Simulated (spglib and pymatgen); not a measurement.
```cif
data_P4Ti4
_chemical_formula_sum 'Ti4 P4'
_space_group_name_H-M_alt 'P63/mmc'
_space_group_IT_number 194
_space_group_name_Hall '-P 6c 2c'
_cell_length_a 3.49914
_cell_length_b 3.49914
_cell_length_c 11.68184
_cell_angle_alpha 90.000
_cell_angle_beta 90.000
_cell_angle_gamma 120.000
loop_
_atom_site_label
_atom_site_type_symbol
_atom_site_symmetry_multiplicity
_atom_site_Wyckoff_symbol
_atom_site_fract_x
_atom_site_fract_y
_atom_site_fract_z
_atom_site_occupancy
Ti1 Ti 4 f 0.33333 0.66667 0.11652 1
P1 P 2 d 0.66667 0.33333 0.25000 1
P2 P 2 a 0.00000 0.00000 0.00000 1
```

Q: Do the factor-group analysis of the Γ-point phonons.

A: Point group 6/mmm, 8 atoms in the primitive cell, 24 modes. Γ = A1g + 2B1g + E1g + 2E2g + 3A2u + 2B2u + 3E1u + 2E2u. Acoustic: A2u + E1u. IR active: 2A2u + 2E1u. Raman active: A1g + E1g + 2E2g. Silent: 2B1g + 2B2u + 2E2u. (Labels as in phonopy's character tables, standard setting.)

Coordinates from mp-739 of the Materials Project (computed, not measured). (spglib and pymatgen; tolerance 0.01 Å.)
